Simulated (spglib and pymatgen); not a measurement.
Simulated powder pattern, Cu Kα1, λ = 1.54056 Å (kinematic, ideal powder, no thermal factors, no anomalous dispersion; the 14 strongest lines at most, above 1 %, up to 2θ = 90°):

```
2θ (°)  I/Imax (%)
------  ----------
29.99          8.9
34.47           51
35.19           87
36.37          100
45.36           22
51.50           25
56.17           12
62.31          8.6
63.91           19
64.22          7.4
66.54           13
70.30          7.6
73.63           19
82.51          7.3
```

Problem. To which candidate does the pattern belong?
A) Zr3N4, I-43d (No. 220), a = b = c = 6.7752 Å, α = β = γ = 90.00°
B) Zr5Sn4, P6₃/mcm (No. 193), a = b = 8.8277 Å, c = 5.9551 Å, α = β = 90.00°, γ = 120.00°
C) SnO, Pmn2₁ (No. 31), a = 3.3550 Å, b = 5.6741 Å, c = 4.2220 Å, α = β = γ = 90.00°
D) Zr5Ga4, P6₃/mcm (No. 193), a = b = 8.3759 Å, c = 5.7552 Å, α = β = 90.00°, γ = 120.00°

Solution. B, Zr5Sn4, P6₃/mcm (No. 193), a = b = 8.8277 Å, c = 5.9551 Å, α = β = 90.00°, γ = 120.00°

Other candidates: Zr5Ga4, DFT-relaxed, Materials Project mp-1188336; SnO, DFT-relaxed, Materials Project mp-545552; Zr3N4, DFT-relaxed, Materials Project mp-11661.

Structure: Materials Project mp-543001, relaxed with DFT. (spglib and pymatgen; tolerance 0.01 Å.)
